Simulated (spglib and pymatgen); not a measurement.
Rb(Ti3Se4)2 structure problem

```yaml
crystal:
  lattice:
    - [3.65883, 0.00000, 0.00000]
    - [-0.00234, 9.92092, 0.00000]
    - [-0.00211, -4.90634, 8.63595]
  atoms:
    - { symbol: Rb, position: [0.50000, 0.00000, 0.00000] }
    - { symbol: Ti, position: [0.25153, 0.12890, 0.63771] }
    - { symbol: Ti, position: [0.74847, 0.87110, 0.36229] }
    - { symbol: Ti, position: [0.25164, 0.51075, 0.87056] }
    - { symbol: Ti, position: [0.74836, 0.48925, 0.12944] }
    - { symbol: Ti, position: [0.25106, 0.36196, 0.49119] }
    - { symbol: Ti, position: [0.74894, 0.63804, 0.50881] }
    - { symbol: Se, position: [0.24954, 0.66704, 0.33395] }
    - { symbol: Se, position: [0.75046, 0.33296, 0.66605] }
    - { symbol: Se, position: [0.24626, 0.30331, 0.95172] }
    - { symbol: Se, position: [0.75374, 0.69669, 0.04828] }
    - { symbol: Se, position: [0.24737, 0.64936, 0.69638] }
    - { symbol: Se, position: [0.75263, 0.35064, 0.30362] }
    - { symbol: Se, position: [0.24646, 0.04755, 0.35108] }
    - { symbol: Se, position: [0.75354, 0.95245, 0.64892] }
```

Q: Give the reciprocal lattice vectors (with 2π) and the volume of the Brillouin zone.

A: rows in 1/Å:
```
1.7173  0.0004  0.0007
0.0000  0.6333  0.3598
0.0000  0.0000  0.7276
```

Zone volume 0.7913 Å⁻³.

Q: How many irreducible k-points remain of a Γ-centred 6×3×3 mesh, with time reversal?

A: 28 of 54.

Coordinates from mp-1219673 of the Materials Project (computed, not measured). (spglib and pymatgen; tolerance 0.01 Å.)
